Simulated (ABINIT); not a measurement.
**ABINIT run on SrTe (Fm-3m, 2 atoms in the cell): self-consistent single point**

Computed with PBE, norm-conserving pseudopotentials (PseudoDojo nc-sr-05 PBE standard) (plane waves; ABINIT).

This input was run:

```
# SrTe, PseudoDojo nc-sr-05 PBE standard
pp_dirpath "./"
pseudos "Sr.upf, Te.upf"
acell 8.9153649507 8.9153649507 8.9153649507
rprim
        -0.0000000000    0.7071067812    0.7071067812
         0.7071067812   -0.0000000000    0.7071067812
         0.7071067812    0.7071067812   -0.0000000000
natom 2
ntypat 2
znucl 38 52
typat 1 2
xcart
         0.0000000000    0.0000000000    0.0000000000
         6.3041150134    6.3041150134    6.3041150134
ecut 82 Ry
ixc 11
occopt 3
tsmear 0.01 eV
nband 18
kptopt 1
ngkpt 9 9 9
nshiftk 1
shiftk 0 0 0
nstep 60
tolvrs 1.0e-10
prtwf 0
prtden 0
prtvol 1
```

Log, with long lists cut:

```
 Symmetries : space group Fm -3 m (#225); Bravais cF (face-center cubic)

 -outvars: echo values of preprocessed input variables --------
            acell      8.9153649507E+00  8.9153649507E+00  8.9153649507E+00 Bohr
             ecut      4.10000000E+01 Hartree
              ixc          11
         kptrlatt        9    0    0      0    9    0      0    0    9
          kptrlen      8.02382846E+01
            natom           2
            nband          18
            ngfft          54      54      54
             nkpt          35
            nstep          60
             nsym          48
           ntypat           2
           occopt           3
            rprim     -0.0000000000E+00  7.0710678120E-01  7.0710678120E-01
                       7.0710678120E-01 -0.0000000000E+00  7.0710678120E-01
                       7.0710678120E-01  7.0710678120E-01 -0.0000000000E+00
          spgroup         225
           tolvrs      1.00000000E-10
           tsmear      3.67493254E-04 Hartree
            typat      1  2
             xred      0.0000000000E+00  0.0000000000E+00  0.0000000000E+00
                       5.0000000000E-01  5.0000000000E-01  5.0000000000E-01
            znucl       38.00000   52.00000

== DATASET  1 ==================================================================

 Exchange-correlation functional for the present dataset will be:
  GGA: Perdew-Burke-Ernzerhof functional - ixc=11
 Citation for XC functional:
  J.P.Perdew, K.Burke, M.Ernzerhof, PRL 77, 3865 (1996)

 Real(R)+Recip(G) space primitive vectors, cartesian coordinates (Bohr,Bohr^-1):
 R(1)=  0.0000000  6.3041150  6.3041150  G(1)= -0.0793133  0.0793133  0.0793133
 R(2)=  6.3041150  0.0000000  6.3041150  G(2)=  0.0793133 -0.0793133  0.0793133
 R(3)=  6.3041150  6.3041150  0.0000000  G(3)=  0.0793133  0.0793133 -0.0793133
 Unit cell volume ucvol=  5.0107459E+02 bohr^3
 Angles (23,13,12)=  6.00000000E+01  6.00000000E+01  6.00000000E+01 degrees

 getcut: wavevector=  0.0000  0.0000  0.0000  ngfft=  54  54  54
         ecut(hartree)=     41.000   => boxcut(ratio)=   2.10207

12 -101130 2 -1 1834                          pspcod,pspxc,lmax,lloc,mmax
     nproj     2     2     2     0

12 -101130 3 -1 1294                          pspcod,pspxc,lmax,lloc,mmax
     nproj     3     2     2     2

   1.28966740E+03                                ecore*ucvol(ha*bohr**3)

_setup2: Arith. and geom. avg. npw (full set) are    6283.658    6283.650

--- !BeginCycle
solver: {iscf: 7, nstep: 60, nline: 4, wfoptalg: 0, }
tolerances: {tolvrs: 1.00E-10, }
...

     iter   Etot(hartree)      deltaE(h)  residm     vres2
 ETOT  1  -138.64211459937    -1.386E+02 1.494E+00 3.275E+01
 ETOT  2  -139.14705689713    -5.049E-01 2.051E-02 1.174E+01
 ETOT  3  -139.14782344314    -7.665E-04 7.558E-03 2.359E-01
 ETOT  4  -139.14783269279    -9.250E-06 2.862E-03 2.037E-02
 ETOT  5  -139.14783345567    -7.629E-07 1.254E-03 2.615E-03
 ETOT  6  -139.14783353740    -8.172E-08 8.664E-04 1.546E-04
 ETOT  7  -139.14783354531    -7.912E-09 6.838E-04 5.080E-06
 ETOT  8  -139.14783354552    -2.090E-10 6.326E-04 5.211E-08
 ETOT  9  -139.14783354552    -4.860E-12 3.540E-04 1.799E-09
 ETOT 10  -139.14783354551     1.569E-11 3.225E-04 1.303E-11

 At SCF step   10       vres2   =  1.30E-11 < tolvrs=  1.00E-10 =>converged.

 Cartesian components of stress tensor (hartree/bohr^3)
  sigma(1 1)= -2.29076063E-05  sigma(3 2)=  0.00000000E+00
  sigma(2 2)= -2.29076063E-05  sigma(3 1)=  0.00000000E+00
  sigma(3 3)= -2.29076063E-05  sigma(2 1)=  0.00000000E+00

 ----iterations are completed or convergence reached----

 reduced coordinates (array xred) for    2 atoms
       0.000000000000      0.000000000000      0.000000000000
       0.500000000000      0.500000000000      0.500000000000
 cartesian forces (eV/Angstrom) at end:
    1     -0.00000000000000    -0.00000000000000    -0.00000000000000
    2     -0.00000000000000    -0.00000000000000    -0.00000000000000
 frms,max,avg= 0.0000000E+00 0.0000000E+00   0.000E+00  0.000E+00  0.000E+00 e/A
 length scales=  8.915364950700  8.915364950700  8.915364950700 bohr
              =  4.717807938173  4.717807938173  4.717807938173 angstroms
 Fermi (or HOMO) energy (hartree) =   0.16591   Average Vxc (hartree)=  -0.32567
 Eigenvalues (hartree) for nkpt=  35  k points:
 kpt#   1, nband= 18, wtk=  0.00137, kpt=  0.0000  0.0000  0.0000 (reduced coord)
  -1.14112   -1.14112   -1.14073   -1.14073   -1.14073   -1.12141   -0.45946   -0.45946
  -0.45946   -0.21431    0.15182    0.15182    0.15182    0.25597    0.27328    0.27328
   0.27328    0.29698
      occupation numbers for kpt#   1
   2.00000    2.00000    2.00000    2.00000    2.00000    2.00000    2.00000    2.00000
   2.00000    2.00000    2.00000    2.00000    2.00000    0.00000    0.00000    0.00000
   0.00000    0.00000
 prteigrs : prtvol=0 or 1, do not print more k-points.

--- !EnergyTerms
comment             : Components of total free energy in Hartree
kinetic             :  6.60584531872091E+01
hartree             :  3.52793112081455E+01
xc                  : -3.29751735310100E+01
Ewald energy        : -7.85568401468569E+01
psp_core            :  2.57380323277617E+00
local_psp           : -1.07149378400708E+02
non_local_psp       : -2.43780090950635E+01
internal            : -1.39147833545507E+02
'-kT*entropy'       :  4.07677700148150E-16
total_energy        : -1.39147833545507E+02
total_energy_eV     : -3.78640511189419E+03
band_energy         : -1.61984578984221E+01
...

-Cartesian components of stress tensor (GPa)         [Pressure=  6.7396E-01 GPa]
- sigma(1 1)= -6.73964932E-01  sigma(3 2)=  0.00000000E+00
- sigma(2 2)= -6.73964932E-01  sigma(3 1)=  0.00000000E+00
- sigma(3 3)= -6.73964932E-01  sigma(2 1)=  0.00000000E+00

 Calculation completed.
```

The run converged in 10 iterations.

The starting cell has typed, rounded lattice constants, without a prior relaxation at this level. Its lattice was rescaled by a random factor within 2.5 % of one.

Cost on one core of a shared machine: roughly 3 min.
